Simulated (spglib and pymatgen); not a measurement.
```cif
data_Au3O6Tl3
_chemical_formula_sum 'Tl3 Au3 O6'
_space_group_name_H-M_alt 'R-3m :H'
_space_group_IT_number 166
_space_group_name_Hall '-R 3 2"'
_cell_length_a 3.47417
_cell_length_b 3.47417
_cell_length_c 18.77561
_cell_angle_alpha 90.000
_cell_angle_beta 90.000
_cell_angle_gamma 120.000
loop_
_atom_site_label
_atom_site_type_symbol
_atom_site_symmetry_multiplicity
_atom_site_Wyckoff_symbol
_atom_site_fract_x
_atom_site_fract_y
_atom_site_fract_z
_atom_site_occupancy
Tl1 Tl 3 b 0.00000 0.00000 0.50000 1
Au1 Au 3 a 0.00000 0.00000 0.00000 1
O1 O 6 c 0.00000 0.00000 0.10789 1
```

Task: Treat the ions as point charges Tl +1, Au +3, O -2: what are the Madelung potentials and the lattice sum per formula unit?

Result: Ewald energy -74.33 eV per TlAuO2 (-7171 kJ/mol). Potentials: Tl (3b) -22.53 V, Au (3a) -20.02 V, O (6c) 16.51 V (zero of potential: the cell average). This is the point-charge term alone, without repulsion, polarisation or covalency.

Coordinates from mp-996981 of the Materials Project (computed, not measured). Analysis: spglib and pymatgen, 0.01 Å.
